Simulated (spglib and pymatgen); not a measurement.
# SrCu₂Se₂(ClO₃)₂ structure problem

Given:

```yaml
crystal:
  lattice:
    - [7.25836, 0.00000, 0.00000]
    - [0.00000, 7.31544, 0.00000]
    - [-0.86169, 0.00000, 8.12763]
  atoms:
    - { symbol: Sr, position: [0.62600, 0.02900, 0.06980] }
    - { symbol: Sr, position: [0.37400, 0.52900, 0.93020] }
    - { symbol: Cu, position: [0.13600, 0.03330, 0.90260] }
    - { symbol: Cu, position: [0.86400, 0.53330, 0.09740] }
    - { symbol: Cu, position: [0.80270, 0.01430, 0.58970] }
    - { symbol: Cu, position: [0.19730, 0.51430, 0.41030] }
    - { symbol: Se, position: [0.62880, 0.67960, 0.38330] }
    - { symbol: Se, position: [0.37120, 0.17960, 0.61670] }
    - { symbol: Se, position: [0.85340, 0.38570, 0.78540] }
    - { symbol: Se, position: [0.14660, 0.88570, 0.21460] }
    - { symbol: Cl, position: [0.62410, 0.77850, 0.78510] }
    - { symbol: Cl, position: [0.37590, 0.27850, 0.21490] }
    - { symbol: Cl, position: [0.94540, 0.31560, 0.37390] }
    - { symbol: Cl, position: [0.05460, 0.81560, 0.62610] }
    - { symbol: O, position: [0.93670, 0.16030, 0.76810] }
    - { symbol: O, position: [0.06330, 0.66030, 0.23190] }
    - { symbol: O, position: [0.64330, 0.65040, 0.17060] }
    - { symbol: O, position: [0.35670, 0.15040, 0.82940] }
    - { symbol: O, position: [0.70710, 0.36470, 0.94640] }
    - { symbol: O, position: [0.29290, 0.86470, 0.05360] }
    - { symbol: O, position: [0.39310, 0.70250, 0.38510] }
    - { symbol: O, position: [0.60690, 0.20250, 0.61490] }
    - { symbol: O, position: [0.68850, 0.91110, 0.38380] }
    - { symbol: O, position: [0.31150, 0.41110, 0.61620] }
    - { symbol: O, position: [0.96880, 0.96860, 0.07360] }
    - { symbol: O, position: [0.03120, 0.46860, 0.92640] }
```

Question: Reduce this cell to its standard setting and name the space group.

Answer: Monoclinic, point group 2, Pearson symbol mP26; the primitive cell holds 26 atoms. Sites, in one of the equivalent choices of origin:

Space group P2₁ (No. 4); a = 7.258 Å, b = 7.315 Å, c = 8.173 Å, α = 90.00°, β = 96.05°, γ = 90.00°

```csv
atom,site,symmetry,x,y,z
Sr,2a,1,0.6260,0.0290,0.0698
Cu,2a,1,0.1360,0.0333,0.9026
Cu,2a,1,0.1973,0.5143,0.4103
Se,2a,1,0.3712,0.1796,0.6167
Se,2a,1,0.1466,0.8857,0.2146
Cl,2a,1,0.3759,0.2785,0.2149
Cl,2a,1,0.0546,0.8156,0.6261
O,2a,1,0.0633,0.6603,0.2319
O,2a,1,0.3567,0.1504,0.8294
O,2a,1,0.2929,0.8647,0.0536
O,2a,1,0.6069,0.2025,0.6149
O,2a,1,0.3115,0.4111,0.6162
O,2a,1,0.0312,0.4686,0.9264
```

Coordinates from mp-1193551 of the Materials Project (computed, not measured). Analysis: spglib and pymatgen, 0.01 Å.
